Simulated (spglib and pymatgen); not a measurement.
```cif
data_Eu2Ge6
_chemical_formula_sum 'Eu2 Ge6'
_space_group_name_H-M_alt 'P63/mmc'
_space_group_IT_number 194
_space_group_name_Hall '-P 6c 2c'
_cell_length_a 6.37708
_cell_length_b 6.37708
_cell_length_c 4.97325
_cell_angle_alpha 90.000
_cell_angle_beta 90.000
_cell_angle_gamma 120.000
loop_
_atom_site_label
_atom_site_type_symbol
_atom_site_symmetry_multiplicity
_atom_site_Wyckoff_symbol
_atom_site_fract_x
_atom_site_fract_y
_atom_site_fract_z
_atom_site_occupancy
Eu1 Eu 2 d 0.66667 0.33333 0.25000 1
Ge1 Ge 6 h 0.13765 0.27531 0.25000 1
```

Problem. List the strongest reflections for Fe Kα radiation (λ = 1.93735 Å).

Solution. Simulated powder pattern, Fe Kα, λ = 1.93735 Å (kinematic, ideal powder, no thermal factors, no anomalous dispersion; the 30 strongest lines at most, above 1 %, up to 2θ = 90°):

| 2θ (°) | d (Å) | I/Imax (%) | hkl |
|---|---|---|---|
| 30.39 | 3.696 | 29 | (1 0 -1 1) |
| 35.37 | 3.189 | 11 | (1 1 -2 0) |
| 41.07 | 2.761 | 23 | (2 0 -2 0) |
| 45.85 | 2.487 | 28 | (0002) |
| 47.31 | 2.414 | 100 | (2 0 -2 1) |
| 55.30 | 2.087 | 11 | (2 1 -3 0) |
| 59.21 | 1.961 | 5.7 | (1 1 -2 2) |
| 63.23 | 1.848 | 14 | (2 0 -2 2) |
| 68.26 | 1.726 | 7.9 | (3 0 -3 1) |
| 74.59 | 1.599 | 9.7 | (2 1 -3 2) |
| 74.83 | 1.594 | 13 | (2 2 -4 0) |
| 75.19 | 1.588 | 2.5 | (1 0 -1 3) |
| 82.86 | 1.464 | 11 | (3 1 -4 1) |
| 85.93 | 1.421 | 20 | (2 0 -2 3) |
| 89.11 | 1.381 | 2.5 | (4 0 -4 0) |

Coordinates from mp-1078610 of the Materials Project (computed, not measured). Analysis: spglib and pymatgen, 0.01 Å.
